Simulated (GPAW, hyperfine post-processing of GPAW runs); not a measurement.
# Reading the 7Li spectrum of LiFeF4

Calculated values: DFT, revPBE+U, plane-wave PAW, GPAW setups, collinear spin, scalar-relativistic (GPAW), contact and point-dipole shifts scaled to 320 K with Θ = 0 K (a pure Curie law); spin-only moments, above the ordering temperature.

```xyz
12
Lattice="5.0424 0.0000 0.0000 -0.2163 5.1205 0.0000 -0.8180 -0.1349 5.0626" Properties=species:S:1:pos:R:3 pbc="T T T"
Fe    0.3340    2.6741    4.0509
Fe    3.6740    2.3115    1.0117
F     1.2767    4.2100    3.4483
F     3.8461    3.6447    5.0302
F     4.0399    3.5928    2.4836
F     1.9198    3.2680    0.8682
F     2.0882    1.7176    4.1944
F    -0.0320    1.3928    2.5790
F     0.1619    1.3409    0.0324
F     2.7312    0.7756    1.6143
Li    0.7732    4.9634    1.6053
Li    3.2348    0.0222    3.4573
```

7Li MAS at 4.7 T (77.8 MHz), 40 kHz, 320 K; contact and dipolar shift alone, no orbital or quadrupolar part; lines under 1.5 % of the strongest are left out. NMR lines, with heights relative to the strongest:

```csv
position (ppm),intensity
-1100.3,2.7
-586.0,16
-71.7,91
442.6,100
956.9,44
1471.2,30
1985.5,6.7
```

Q: Find the isotropic shifts among the lines and assign them to the Li sites.

Sidebands are spaced by 514 ppm (the spinning rate over the resonance of 77.8 MHz). An isotropic line need not be the tallest: it is the area-weighted centre of its own family of sidebands, and the one that stays put when the rate is changed. Isotropic shifts: 443 ppm for atom 11 and the 1 atom equivalent to it (8 Fe through links of 93 to 145° (12)), reduced anisotropy 1379 ppm.

Measured cost of this study's runs, whether or not they are used above (GPAW, SCF, LiFeF4, 12 atoms, k-mesh 4×4×4), all on 4 MPI ranks of Arm Neoverse V2, shared host:

| level | cutoff | runs | wall time |
| --- | --- | --- | --- |
| revPBE+U, spin-polarised | 500 eV | 4 | 77 to 88 s each |
| revPBE, spin-polarised | 500 eV | 1 | 83 s |
| LDA+U, spin-polarised | 500 eV | 1 | 95 s |
| revPBE+U, spin-polarised | 650 eV | 1 | 1.7 min |

[Logs are printed without paths, hosts, clocks, repeated set-up lines and the standing remarks that a program may print on its own settings, such as how far it seeks lower states.]

[Hosts, paths, dates, database ids (printed as entryN), source tags and the programs' standing remarks are cut or masked in the printed files.]
